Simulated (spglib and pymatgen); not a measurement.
Space group P2₁/m (No. 11); a = 6.6095 Å, b = 3.8152 Å, c = 10.7613 Å, α = 90.00°, β = 98.14°, γ = 90.00°

| atom | site | symmetry | x | y | z |
|---|---|---|---|---|---|
| Ti | 2e | m | 0.4490 | 0.2500 | 0.1014 |
| Ti | 2e | m | 0.3071 | 0.2500 | 0.4352 |
| Ti | 2e | m | 0.7468 | 0.2500 | 0.3446 |
| Pb | 2e | m | 0.0046 | 0.7500 | 0.1503 |
| O | 2e | m | 0.4747 | 0.7500 | 0.0736 |
| O | 2e | m | 0.2558 | 0.2500 | 0.6173 |
| O | 2e | m | 0.6438 | 0.2500 | 0.5210 |
| O | 2e | m | 0.1673 | 0.2500 | 0.0559 |
| O | 2e | m | 0.0447 | 0.2500 | 0.3709 |
| O | 2e | m | 0.4346 | 0.2500 | 0.2858 |
| O | 2e | m | 0.7502 | 0.2500 | 0.1754 |

Q: With the formal charges Ti +4, Pb +2, O -2, give the electrostatic site potentials and the Ewald energy per formula unit.

A: Ewald energy -459.61 eV per Ti3PbO7 (-44346 kJ/mol). Potentials: Ti (2e at 0.449, 0.250, 0.101) -46.85 V, Ti (2e at 0.307, 0.250, 0.435) -39.73 V, Ti (2e at 0.747, 0.250, 0.345) -41.64 V, Pb (2e) -24.07 V, O (2e at 0.475, 0.750, 0.074) 23.43 V, O (2e at 0.256, 0.250, 0.617) 29.26 V, O (2e at 0.644, 0.250, 0.521) 32.15 V, O (2e at 0.167, 0.250, 0.056) 17.22 V, O (2e at 0.045, 0.250, 0.371) 27.07 V, O (2e at 0.435, 0.250, 0.286) 27.73 V, O (2e at 0.750, 0.250, 0.175) 22.23 V (zero of potential: the cell average). This is the point-charge term alone, without repulsion, polarisation or covalency.

The structure is the DFT-relaxed one (GGA, GGA+U or r2SCAN) of Materials Project entry mp-504427. Worked out with spglib and pymatgen to 0.01 Å.
